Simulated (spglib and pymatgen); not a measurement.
```cif
data_Cl24Cs8Li4Tm4
_chemical_formula_sum 'Cs8 Li4 Tm4 Cl24'
_space_group_name_H-M_alt 'Fm-3m'
_space_group_IT_number 225
_space_group_name_Hall '-F 4 2 3'
_cell_length_a 10.41712
_cell_length_b 10.41712
_cell_length_c 10.41712
_cell_angle_alpha 90.000
_cell_angle_beta 90.000
_cell_angle_gamma 90.000
loop_
_atom_site_label
_atom_site_type_symbol
_atom_site_symmetry_multiplicity
_atom_site_Wyckoff_symbol
_atom_site_fract_x
_atom_site_fract_y
_atom_site_fract_z
_atom_site_occupancy
Cs1 Cs 8 c 0.25000 0.25000 0.25000 1
Li1 Li 4 b 0.50000 0.50000 0.50000 1
Tm1 Tm 4 a 0.00000 0.00000 0.00000 1
Cl1 Cl 24 e 0.00000 0.00000 0.24904 1
```

Q: How many optical modes are there at Γ, of which symmetry, and which show in IR and Raman spectra?

A: Point group m-3m, 10 atoms in the primitive cell, 30 modes. Γ = A1g + Eg + T1g + 2T2g + 5T1u + T2u. Acoustic: T1u. IR active: 4T1u. Raman active: A1g + Eg + 2T2g. Silent: T1g + T2u. (Labels as in phonopy's character tables, standard setting.)

Q: Can this crystal be polar, piezoelectric or chiral, and how many independent tensor components has it?

A: 
```
Property                                                                               Result
------------------------  -------------------------------------------------------------------
Point group                                                                              m-3m
Centre of inversion                                                                       yes
Chiral (Sohncke) group                                                                     no
Spontaneous polarisation                                                            forbidden
Dielectric tensor                                       1 independent; non-zero ε11, ε22, ε33
Piezoelectric tensor                                                                 all zero
Elastic tensor            3 independent; non-zero C11, C12, C13, C22, C23, C33, C44, C55, C66
```

(Cartesian frame: a along x, b in the xy plane; Voigt indices.)

The structure is the DFT-relaxed one (GGA, GGA+U or r2SCAN) of Materials Project entry mp-1112998. (spglib and pymatgen; tolerance 0.01 Å.)
